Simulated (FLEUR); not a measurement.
A self-consistent single point of ZrO₂ (Fm-3m, 3 atoms in the cell) with FLEUR.

Method: PBE, all-electron FLAPW (FLEUR), scalar-relativistic valence in FLEUR.

The change in words: lattice scaled by 0.98. Reference geometry:
```
CELL_PARAMETERS angstrom
      0.00000     2.57478     2.57478
      2.57478     0.00000     2.57478
      2.57478     2.57478     0.00000
ATOMIC_POSITIONS crystal
  Zr 0.00000 0.00000 0.00000
  O  0.25000 0.25000 0.25000
  O  0.75000 0.75000 0.75000
```

Reference input (self-consistent single point, DFT, PBE, all-electron FLAPW (FLEUR), scalar-relativistic valence): Kmax = 4.3 1/bohr; GmaxXC = 12.9 1/bohr; xcFunctional = pbe; jspins = 1; l_soc = F; mode = hist; fermiSmearingEnergy = 0.00183747 Htr; mesh (inpgen div1-3) = 6 6 6; inpgen gamma flag = true; Gmax = 12.9 1/bohr; numbands = 0; maxIterBroyd = 40. This run's input differs from it in these lines:

```diff
@@ -3,5 +3,5 @@
 &input film=f /
--0.0000000000 4.8656214723 4.8656214723
-4.8656214723 0.0000000000 4.8656214723
-4.8656214723 4.8656214723 -0.0000000000
+0.0000000000 4.7683081357 4.7683081357
+4.7683081357 -0.0000000000 4.7683081357
+4.7683081357 4.7683081357 -0.0000000000
 1.0
@@ -44,5 +44,5 @@
          <bravaisMatrix>
-            <row-1>    0.0000000000000000     4.8656214723000000     4.8656214723000000</row-1>
-            <row-2>    4.8656214723000000     0.0000000000000000     4.8656214723000000</row-2>
-            <row-3>    4.8656214723000000     4.8656214723000000     0.0000000000000000</row-3>
+            <row-1>    0.0000000000000000     4.7683081356999999     4.7683081356999999</row-1>
+            <row-2>    4.7683081356999999     0.0000000000000000     4.7683081356999999</row-2>
+            <row-3>    4.7683081356999999     4.7683081356999999     0.0000000000000000</row-3>
          </bravaisMatrix>
```

Log, with long lists cut:

```
 Iteration:     1   Distance:      30.59456601 me/bohr^3
 Iteration:     2   Distance:      26.11818380 me/bohr^3
 Iteration:     3   Distance:       9.42566064 me/bohr^3
 Iteration:     4   Distance:      11.06978957 me/bohr^3
 Iteration:     5   Distance:       1.13156361 me/bohr^3
   [... 7 lines left out ...]
 Iteration:    13   Distance:       0.00086834 me/bohr^3
 Iteration:    14   Distance:       0.00010879 me/bohr^3
 Iteration:    15   Distance:       0.00001631 me/bohr^3
 Iteration:    16   Distance:       0.00000642 me/bohr^3
 Run finished successfully
 Stop message:
   Structural relaxation: Done

[file out, last iteration]
             iter=     17
[...]
          total density-effective poten   -6.0701481113E+03
          total charge density-energy d   -1.3155165155E+02
 Updated energy parameters for spin:           1
[...]
 fermi energy and band-weighting factors:
    0.724221    0.724221    0.904876

[...]
FERMIE:
          first approx. to ef    (T=0)  :   0.366201 htr   (energy of the highest occ. eigenvalue)
          number of occ. states  (T=0)  :        192
          first approx. to seigv (T=0)  :  -4.167061 htr
          sum of weights of occ. states :  12.000000
          sum of semicore charge        :   0.000000 e
FERHIS:  Fermi-Energy by histogram:
          bandgap                     :   0.127379 htr
   [... lines left out ...]
          charge neutrality (T=0)     :   0.000000    (zero if the highest occ. eigenvalue is "entirely" occupied)
 Direct bandgap for spin            1 :   0.14431759279641870       Htr
 ---->    free energy=                     -3749.9333937853 htr
   [... lines left out ...]
      extrapolation for T->0
 ---->    total electron energy=           -3749.9333937853 htr
 ***** TOTAL FORCES ON ATOMS *****
 TOTAL FORCE FOR ATOM TYPE=  1  X=  0.000   Y=  0.000   Z=  0.000
                       FX_TOT= 0.000000 FY_TOT= 0.000000 FZ_TOT= 0.000000
 TOTAL FORCE FOR ATOM TYPE=  2  X=  2.384   Y=  2.384   Z=  2.384
                       FX_TOT= 0.000000 FY_TOT= 0.000000 FZ_TOT= 0.000000
 Structural relaxation: Done
```

The run converged in 16 iterations. FLEUR gives forces in its relaxation mode, with a further iteration, so its stop message speaks of a relaxation. Against the reference run the free energy rises by 14.9 meV/atom and the gap on the mesh goes from 3.270 to 3.466 eV.

The starting cell has typed, rounded lattice constants, without a prior relaxation at this level. Its lattice was rescaled by a random factor within 2.5 % of one. For this run, on top of that: lattice scaled by 0.98. Values depend on the basis (sphere radii, cutoffs, local orbitals), which need not be converged.

Cost on one core of a shared machine: roughly 30 s.
